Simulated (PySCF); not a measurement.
Gas-phase reaction: N₂ + 6 CH₃ = 2 NH₃ + 2 C₃H₆ (cyclic)

Method: PySCF energies (xtb for GFN2) plus ideal-gas RRHO corrections (1 bar). The comparison is the NASA 1993 polynomial table, which mixes measured and estimated data. † marks an energy on the PBE0/def2-TZVP geometry and frequencies; other levels use their own. Open shells (unrestricted): CH₃ (multiplicity 2); the rest are closed-shell singlets. GFN2 has no spin-polarisation term.

Levels: a) PBE0/def2-QZVP†; b) r2SCAN/def2-TZVP†; c) PBE/def2-SVP; d) HF/def2-TZVP†; e) GFN2-xTB.

Problem. Order the levels by the distance of their ΔH°(298 K) from the table for this reaction, closest first.

Solution. a (-13 kJ), c (-48 kJ), b (+94 kJ), d (+476 kJ), e (-634 kJ)

The table gives -867 kJ. The order holds for this reaction alone, and for the 1993 entries, some of which have been revised since.
